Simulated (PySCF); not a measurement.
Gas-phase reaction: 2 InCl3.NH3 + 4 InCl2 ⇌ 4 InCl3 + 2 InH2Cl + N2H2

Method: PySCF energies plus ideal-gas RRHO corrections (1 bar). † marks an energy on the PBE0/def2-TZVP geometry and frequencies. MP2 and CCSD(T) freeze the core. Open shells (unrestricted): InCl2 (multiplicity 2); the rest are closed-shell singlets. In: scalar-relativistic def2 core potential, no spin-orbit coupling. Adducts (InCl3.NH3) have no counterpoise correction, and HF, PBE, BLYP, B3LYP and PBE0 lack dispersion. InCl3.NH3, InCl2, InH2Cl: computed as isolated molecules; such fragments, hydroxides, amides, oligomers or adducts are transient or little studied in the gas. MP2 isn't extrapolated to the basis-set limit; its ΔH°(298 K) is 320.9 kJ in def2-SVP and 313.5 kJ in def2-TZVPP. CCSD(T) isn't extrapolated to the basis-set limit. The harmonic model lacks anharmonicity and excited electronic states, which grow with temperature; levels with a mode under 35 cm⁻¹ are left out. Soft modes under 120 cm⁻¹ make the harmonic entropy rough for InCl3.NH3, InCl2, InCl3.

ΔH° and ΔS° at 298 K: BLYP/def2-TZVP† 326 kJ, 61 J/K; CCSD(T)/def2-SVP† 293 kJ, 61 J/K; HF/def2-TZVP† 380 kJ, 61 J/K; MP2/def2-TZVPP† 314 kJ, 61 J/K.

Q: With the heat capacities included, give log10 K (1 bar) at 500, 1000, 1200, 1400, 2000 K from BLYP/def2-TZVP†, CCSD(T)/def2-SVP†, HF/def2-TZVP†, MP2/def2-TZVPP†.

A: 
```json
[
 {"T (K)": "500", "BLYP/def2-TZVP†": "-30.9", "CCSD(T)/def2-SVP†": "-27.4", "HF/def2-TZVP†": "-36.5", "MP2/def2-TZVPP†": "-29.6"},
 {"T (K)": "1000", "BLYP/def2-TZVP†": "-13.9", "CCSD(T)/def2-SVP†": "-12.1", "HF/def2-TZVP†": "-16.7", "MP2/def2-TZVPP†": "-13.2"},
 {"T (K)": "1200", "BLYP/def2-TZVP†": "-11.0", "CCSD(T)/def2-SVP†": "-9.6", "HF/def2-TZVP†": "-13.4", "MP2/def2-TZVPP†": "-10.5"},
 {"T (K)": "1400", "BLYP/def2-TZVP†": "-9.0", "CCSD(T)/def2-SVP†": "-7.8", "HF/def2-TZVP†": "-11.0", "MP2/def2-TZVPP†": "-8.5"},
 {"T (K)": "2000", "BLYP/def2-TZVP†": "-5.4", "CCSD(T)/def2-SVP†": "-4.5", "HF/def2-TZVP†": "-6.8", "MP2/def2-TZVPP†": "-5.0"}
]
```
